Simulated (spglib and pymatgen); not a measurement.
Input:

```cif
data_Bi4O4S2
_chemical_formula_sum 'Bi4 S2 O4'
_space_group_name_H-M_alt 'P 1'
_space_group_IT_number 1
_cell_length_a 3.87730
_cell_length_b 11.96369
_cell_length_c 3.84260
_cell_angle_alpha 90.000
_cell_angle_beta 90.000
_cell_angle_gamma 90.000
loop_
_space_group_symop_operation_xyz
  'x, y, z'
loop_
_atom_site_label
_atom_site_type_symbol
_atom_site_fract_x
_atom_site_fract_y
_atom_site_fract_z
_atom_site_occupancy
Bi1 Bi 0.41934 0.85612 0.50000 1
Bi2 Bi 0.58066 0.14388 0.50000 1
Bi3 Bi 0.91934 0.64388 0.00000 1
Bi4 Bi 0.08066 0.35612 0.00000 1
S1 S 0.00000 0.00000 0.00000 1
S2 S 0.50000 0.50000 0.50000 1
O1 O 0.44100 0.74911 0.00000 1
O2 O 0.55900 0.25089 0.00000 1
O3 O 0.94100 0.75089 0.50000 1
O4 O 0.05900 0.24911 0.50000 1
```

Question: What is the symmetry of this crystal? Give space group, standard cell and sites.

Answer: Orthorhombic, point group mmm, Pearson symbol oP10; the primitive cell holds 10 atoms. Sites, in one of the equivalent choices of origin:

Space group Pnnm (No. 58); a = 3.8773 Å, b = 11.9637 Å, c = 3.8426 Å, α = 90.00°, β = 90.00°, γ = 90.00°

| atom | site | symmetry | x | y | z |
|---|---|---|---|---|---|
| Bi | 4g | ..m | 0.0807 | 0.3561 | 0.0000 |
| S | 2a | ..2/m | 0.0000 | 0.0000 | 0.0000 |
| O | 4g | ..m | 0.0590 | 0.2491 | 0.5000 |

Structure: Materials Project mp-27891, relaxed with DFT. (spglib and pymatgen; tolerance 0.01 Å.)
